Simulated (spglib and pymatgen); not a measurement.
Space group I4/mmm (No. 139); a = b = 7.810 Å, c = 11.461 Å, α = β = γ = 90.00°

```
atom  site  symmetry       x       y       z
----  ----  --------  ------  ------  ------
Cs      4d      -4m2  0.0000  0.5000  0.2500
Au      2a     4/mmm  0.0000  0.0000  0.0000
Au      2b     4/mmm  0.0000  0.0000  0.5000
Br      4e       4mm  0.0000  0.0000  0.2869
Br      8h      m.2m  0.2254  0.2254  0.0000
```

Task: Decompose the zone-centre vibrations into irreducible representations and say which are IR or Raman active.

Result: Point group 4/mmm, 10 atoms in the primitive cell, 30 modes. Γ = 2A1g + A2g + 2B1g + B2g + 3Eg + 5A2u + B1u + 6Eu. Acoustic: A2u + Eu. IR active: 4A2u + 5Eu. Raman active: 2A1g + 2B1g + B2g + 3Eg. Silent: A2g + B1u. (Labels as in phonopy's character tables, standard setting.)

Coordinates from mp-569548 of the Materials Project (computed, not measured). (spglib and pymatgen; tolerance 0.01 Å.)
